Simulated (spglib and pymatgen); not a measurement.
```cif
data_As4Co4Nd2
_chemical_formula_sum 'Nd2 Co4 As4'
_space_group_name_H-M_alt 'I4/mmm'
_space_group_IT_number 139
_space_group_name_Hall '-I 4 2'
_cell_length_a 4.04756
_cell_length_b 4.04756
_cell_length_c 10.08032
_cell_angle_alpha 90.000
_cell_angle_beta 90.000
_cell_angle_gamma 90.000
loop_
_atom_site_label
_atom_site_type_symbol
_atom_site_symmetry_multiplicity
_atom_site_Wyckoff_symbol
_atom_site_fract_x
_atom_site_fract_y
_atom_site_fract_z
_atom_site_occupancy
Nd1 Nd 2 a 0.00000 0.00000 0.00000 1
Co1 Co 4 d 0.00000 0.50000 0.25000 1
As1 As 4 e 0.00000 0.00000 0.36323 1
```

### Question
Do the factor-group analysis of the Γ-point phonons.

### Answer
Point group 4/mmm, 5 atoms in the primitive cell, 15 modes. Γ = A1g + B1g + 2Eg + 3A2u + 3Eu. Acoustic: A2u + Eu. IR active: 2A2u + 2Eu. Raman active: A1g + B1g + 2Eg. Silent: none. (Labels as in phonopy's character tables, standard setting.)

The structure is the DFT-relaxed one (GGA, GGA+U or r2SCAN) of Materials Project entry mp-571382. By spglib and pymatgen, symprec 0.01 Å.
